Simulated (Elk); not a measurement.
A self-consistent single point of LiBr (I4mm, 2 atoms in the cell) with Elk.

Computed with PBEsol, all-electron FP-LAPW, Elk's shipped species files, default APW+lo basis (Elk).

The change in words: lattice scaled by 0.98; ngridk: 4 4 4 → 11 11 11. Reference geometry:
```xyz
2
Lattice="0.0000 2.7418 2.7418 2.7418 0.0000 2.7418 2.7418 2.7418 0.0000" Properties=species:S:1:pos:R:3 pbc="T T T"
Li     0.0000     0.0000     0.0500
Br     2.7418     2.7418     2.7418
```

Reference input (self-consistent single point, DFT, PBEsol, all-electron FP-LAPW, Elk's shipped species files, default APW+lo basis): xctype = 22; rgkmax = 7; stype = 3; swidth = 0.000734986 Ha; ngridk = 4 4 4. This run's input differs from it in these lines:

```diff
@@ -16,3 +16,3 @@
 scale
-  7.327261936
+  7.180716697
 
@@ -36,3 +36,3 @@
 ngridk
-  4 4 4
+  11 11 11
```

Log, with long lists cut:

```
│ Self-consistent loop started │
│ Loop number : 1 │
 total energy                :     -2615.64944634
│ Loop number : 2 │
 total energy                :     -2615.62961150
RMS change in Kohn-Sham potential (target) :    24.61045946     (  0.1000000000E-05)
Absolute change in total energy (target)   :   0.1983483667E-01 (  0.1000000000E-03)
│ Loop number : 3 │
 total energy                :     -2614.15606547
RMS change in Kohn-Sham potential (target) :    12.36897645     (  0.1000000000E-05)
Absolute change in total energy (target)   :    1.478504735     (  0.1000000000E-03)
│ Loop number : 4 │
   [... lines left out ...]
Absolute change in total energy (target)   :   0.2006547511E-03 (  0.1000000000E-03)
│ Loop number : 13 │
 total energy                :     -2612.55500756
RMS change in Kohn-Sham potential (target) :   0.1399197468E-05 (  0.1000000000E-05)
Absolute change in total energy (target)   :   0.5032175841E-04 (  0.1000000000E-03)
│ Loop number : 14 │
 total energy                :     -2612.55500769
RMS change in Kohn-Sham potential (target) :   0.4784456270E-06 (  0.1000000000E-05)
Absolute change in total energy (target)   :   0.1245331441E-04 (  0.1000000000E-03)
Convergence targets achieved

│ Loop number : 15 │

Energies :
 Fermi                       :     0.617201416533E-01
 total energy                :     -2612.55500840

Density of states at Fermi energy :   0.1359748672E-06
 (states/Hartree/unit cell)

Estimated indirect band gap :   0.1845583600
 from k-point     21 to k-point      1
Estimated direct band gap   :   0.1849058235
 at k-point      1

Charges :
 core                        :    18.00000000
 valence                     :    20.00000000
 interstitial                :    2.350842034
 muffin-tins (core leakage)
  species :    1 (Li)
   atom    1                 :    2.109793075     (   0.000000000    )
  species :    2 (Br)
   atom    1                 :    33.53936489     (  0.2348540977E-04)
 total in muffin-tins        :    35.64915797
 total calculated charge     :    37.98965382
 total charge                :    38.00000000
 error                       :   0.1034618047E-01

│ Self-consistent loop stopped │
```

The run converged in 15 iterations. The count includes the last loop, which Elk runs after its targets are met. Against the reference run the free energy falls by 3.9 meV/atom and the gap on the mesh goes from 4.755 to 5.022 eV.

The starting cell has typed, rounded lattice constants, without a prior relaxation at this level. Its lattice was rescaled by up to half a per cent. One atom was moved a little off its site on purpose. For this run, on top of that: lattice scaled by 0.98. Values depend on the basis (sphere radii, cutoffs, local orbitals), which need not be converged.
